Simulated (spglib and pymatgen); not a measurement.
Space group P2₁/c (No. 14); a = 5.6849 Å, b = 5.9964 Å, c = 5.6719 Å, α = γ = 90.00°, β = 102.67°

| atom | site | symmetry | x | y | z |
|---|---|---|---|---|---|
| Li | 4e | 1 | 0.3365 | 0.3611 | 0.3230 |
| Sm | 4e | 1 | 0.7983 | 0.4302 | 0.1960 |
| O | 4e | 1 | 0.5717 | 0.1335 | 0.2953 |
| O | 4e | 1 | 0.0863 | 0.2388 | 0.0169 |

### Question
Treat the ions as point charges Li +1, Sm +3, O -2: what are the Madelung potentials and the lattice sum per formula unit?

### Answer
Ewald energy -94.55 eV per LiSmO2 (-9123 kJ/mol). Potentials: Li (4e) -15.90 V, Sm (4e) -29.02 V, O (4e at 0.572, 0.133, 0.295) 21.21 V, O (4e at 0.086, 0.239, 0.017) 21.86 V (zero of potential: the cell average). This is the point-charge term alone, without repulsion, polarisation or covalency.

The structure is the DFT-relaxed one (GGA, GGA+U or r2SCAN) of Materials Project entry mp-7800. Analysis: spglib and pymatgen, 0.01 Å.
